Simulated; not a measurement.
A run for the program: R-B3LYP/def2-TZVPP on C4H8 (SMILES C=CCC), a point of a torsion scan.

Input for the program:
```yaml
crystal:
  periodic: [false, false, false]
  atoms:
    - {symbol: C, position_ang: [1.86461979, 1.09755525, -0.52986782]}
    - {symbol: C, position_ang: [0.72130817, 0.43994018, -0.48400006]}
    - {symbol: C, position_ang: [-0.11031295, 0.26877953, 0.75202437]}
    - {symbol: C, position_ang: [-1.55821536, -0.08440209, 0.43076594]}
    - {symbol: H, position_ang: [2.26649559, 1.59649268, 0.33731540]}
    - {symbol: H, position_ang: [2.44388337, 1.17572625, -1.43402942]}
    - {symbol: H, position_ang: [0.34606929, -0.05538376, -1.37015896]}
    - {symbol: H, position_ang: [0.32460206, -0.53635013, 1.35433169]}
    - {symbol: H, position_ang: [-0.06919929, 1.17918864, 1.35404383]}
    - {symbol: H, position_ang: [-2.13359941, -0.20813274, 1.34551862]}
    - {symbol: H, position_ang: [-1.60811818, -1.01312957, -0.13382778]}
    - {symbol: H, position_ang: [-2.02039538, 0.70313074, -0.16093571]}
basis:
  gaussian:
    orbitals: def2-TZVPP
hamiltonian:
  xc: {name: B3LYP}
scf: {lower_state_search: off}
```

**Question.** Give the final energy of this run.

**Answer.** -157.2860 hartree.
